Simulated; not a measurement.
**LiTaO3: a form to analyse**

The cell below is in an arbitrary setting: basis, origin, orientation and order of atoms are not standard.

```xyz
5
Lattice="3.9231 -3.9231 0.0000 0.0000 0.0000 3.9231 -3.9231 0.0000 3.9231" Properties=species:S:1:pos:R:3 pbc="T T T"
Li     0.9166    -2.9823     4.7678
O     -1.0449    -1.0207     4.7678
O      0.9166    -1.0207     2.8063
O      2.8782    -2.9823     2.8063
Ta    -1.0449    -1.0207     2.8063
```

Question: What is the symmetry of this crystal? Give space group, standard cell and sites.

Answer: Cubic, point group m-3m, Pearson symbol cP5, cubic perovskite structure; the primitive cell holds 5 atoms. Sites, in one of the equivalent choices of origin:

Space group Pm-3m (No. 221); a = 3.923 Å, b = 3.923 Å, c = 3.923 Å, α = 90.00°, β = 90.00°, γ = 90.00°

| atom | site | symmetry | x | y | z |
|---|---|---|---|---|---|
| Li | 1a | m-3m | 0.0000 | 0.0000 | 0.0000 |
| Ta | 1b | m-3m | 0.5000 | 0.5000 | 0.5000 |
| O | 3c | 4/mm.m | 0.0000 | 0.5000 | 0.5000 |

Cell and atoms are relaxed ones (HSE06, not spin-polarised, no dispersion term). The cell is a decorated prototype, which may or may not be a known phase. Analysis: spglib and pymatgen, 0.01 Å.
